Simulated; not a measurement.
DFT, PBE, plane waves, the program's default PAW files: KCl, long cell, atoms displaced (from the phase in space group 221, mp-23289) (Cl14K14), 28 atoms. Basis and mesh were picked for this test and aren't claimed converged.

```json
{
 "cell": "3.84, 3.84, 53.75 Å; 90, 90, 90°",
 "distance_to_the_nearest_atom": "3.21 to 3.33 Å",
 "task": "single point",
 "k mesh": "4×4×1",
 "hamiltonian.xc": "pbe",
 "kind_of_files": "paw",
 "scf.occupations.method": "fermi_dirac",
 "scf.occupations.width": "0.05 eV",
 "scf.initial_density.chi_scale": "0.1",
 "output.forces": "true",
 "binding of workers (--pin)": "off",
 "k-point pools (--kpoint-pools)": "1",
 "memory maximum (--max-ram)": "8GiB",
 "accuracy": "medium (default)",
 "basis.precision": "auto (default)",
 "basis.xc_grid": "2 (default)",
 "scf.eigensolver.kind": "auto (default)",
 "scf.convergence.dr2_threshold": "7.92228e-07 (default)",
 "scf.lower_state_search": "light (default)",
 "k-points after symmetry": "10",
 "bands_at_the_start": "140",
 "electrons": "224",
 "plane waves at Γ": "15571",
 "cutoff (eV)": "420",
 "FFT grid": "27×27×360",
 "symmetry_operations": "1"
}
```

Settings of this run: scf.mixing.algorithm = auto, scf.mixing.preconditioner = kerker, scf.algorithm = auto; 4 threads.

| iteration | dr2 (eV) | Hψ |
|---|---|---|
| 1 | 2.93e1 | 7876 |
| 2 | 7.58e0 | 2763 |
| 3 | 7.12e-1 | 3126 |
| 4 | 2.53e-2 | 2482 |
| 5 | 1.93e-3 | 2324 |
| 6 | 5.13e-4 | 1653 |
| 7 | 3.33e-4 | 1812 |
| 8 | 2.04e-4 | 1343 |
| 9 | 1.20e-4 | 1738 |
| 10 | 1.10e-4 | 1283 |
| 11 | 9.80e-5 | 1172 |
| 12 | 8.14e-5 | 1172 |
| 13 | 6.93e-5 | 1216 |
| 14 | 5.79e-5 | 1172 |
| 15 | 4.61e-5 | 1289 |
| 16 | 4.00e-5 | 1217 |
| 17 | 3.26e-5 | 1195 |
| 18 | 2.62e-5 | 1219 |
| 19 | 2.11e-5 | 1172 |
| 20 | 1.28e-5 | 1584 |
| 21 | 1.01e-5 | 1221 |
| 22 | 8.40e-6 | 1217 |
| 23 | 6.69e-6 | 1243 |
| 24 | 4.58e-6 | 1191 |
| 25 | 2.79e-6 | 1368 |
| 26 | 1.92e-6 | 1357 |
| 27 | 1.32e-6 | 1362 |
| 28 | 8.74e-7 | 1372 |
| 29 | 5.85e-7 | 3414 |

It converged after 29 SCF iterations (all cycles of the run, searches included).

Q: The cycle is slow. Which setting should be changed?

A: Several could match; the one computed here: scf.mixing.preconditioner = local_kerker (8 SCF iterations (all cycles of the run, searches included)) or scf.mixing.preconditioner = ldos (8 SCF iterations (all cycles of the run, searches included)) or scf.mixing.preconditioner = resta (8 SCF iterations (all cycles of the run, searches included)) or scf.mixing.preconditioner = auto (default) (9 SCF iterations (all cycles of the run, searches included)) or scf.mixing.preconditioner = none (9 SCF iterations (all cycles of the run, searches included)) or scf.mixing.preconditioner = kerker_dos (9 SCF iterations (all cycles of the run, searches included)), all else kept. The other changes of this size gave: scf.mixing.algorithm = broyden (35). The first change moves the result by: energy under 0.001 meV/atom, forces (largest component) 0.080 meV/Å. Counts are of single runs.

Keys are those of the program.
